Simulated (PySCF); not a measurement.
Gas-phase reaction: 2 GaH3.NH3 ⇌ Ga2H6 + 3 H2 + 2 N

Method: PySCF energies plus ideal-gas RRHO corrections (1 bar). † marks an energy on the PBE0/def2-TZVP geometry and frequencies; other levels use their own. MP2 freezes the core. 6-31G* has spherical d functions here. Open shells (unrestricted): N (multiplicity 4); the rest are closed-shell singlets. Ga: all electrons, no relativistic terms. Adducts (GaH3.NH3) have no counterpoise correction, and HF, PBE, BLYP, B3LYP and PBE0 lack dispersion. GaH3.NH3, Ga2H6: computed as isolated molecules; such fragments, hydroxides, amides, oligomers or adducts are transient or little studied in the gas. MP2 isn't extrapolated to the basis-set limit; its ΔH°(298 K) is 1064.4 kJ in def2-SVP and 1099.0 kJ in def2-TZVPP. The harmonic model lacks anharmonicity and excited electronic states, which grow with temperature; levels with a mode under 35 cm⁻¹ are left out. Soft modes under 120 cm⁻¹ make the harmonic entropy rough for GaH3.NH3.

ΔH° and ΔS° at 298 K: HF/6-31G* 592 kJ, 426 J/K; M06-2X/def2-TZVP† 1092 kJ, 428 J/K; MP2/def2-TZVPP† 1099 kJ, 428 J/K; PBE/def2-TZVP† 1167 kJ, 428 J/K.

**Question.** With the heat capacities included, give log10 K (1 bar) at 600, 800, 1000, 1400, 1800 K from HF/6-31G*, M06-2X/def2-TZVP†, MP2/def2-TZVPP†, PBE/def2-TZVP†.

**Answer.** 
| T (K) | HF/6-31G* | M06-2X/def2-TZVP† | MP2/def2-TZVPP† | PBE/def2-TZVP† |
|---|---|---|---|---|
| 600 | -28.7 | -72.3 | -72.9 | -78.8 |
| 800 | -15.5 | -48.2 | -48.6 | -53.1 |
| 1000 | -7.5 | -33.7 | -34.0 | -37.6 |
| 1400 | 1.7 | -17.1 | -17.3 | -19.9 |
| 1800 | 6.8 | -7.9 | -8.1 | -10.1 |
